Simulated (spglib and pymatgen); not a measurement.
Space group R-3c, hexagonal axes (No. 167); a = 5.576 Å, b = 5.576 Å, c = 13.933 Å, α = 90.00°, β = 90.00°, γ = 120.00°

```json
[
 {"atom": "Ta", "site": "6b", "symmetry": "-3.", "x": "0.0000", "y": "0.0000", "z": "0.0000"},
 {"atom": "Ag", "site": "6a", "symmetry": "32", "x": "0.0000", "y": "0.0000", "z": "0.2500"},
 {"atom": "O", "site": "18e", "symmetry": ".2", "x": "0.5565", "y": "0.5565", "z": "0.2500"}
]
```

**Question.** Treat the ions as point charges Ta +5, Ag +1, O -2: what are the Madelung potentials and the lattice sum per formula unit?

**Answer.** Ewald energy -210.14 eV per TaAgO3 (-20275 kJ/mol). Potentials: Ta (6b) -51.56 V, Ag (6a) -12.78 V, O (18e) 24.95 V (zero of potential: the cell average). This is the point-charge term alone, without repulsion, polarisation or covalency.

Structure: Materials Project mp-9890, relaxed with DFT. By spglib and pymatgen, symprec 0.01 Å.
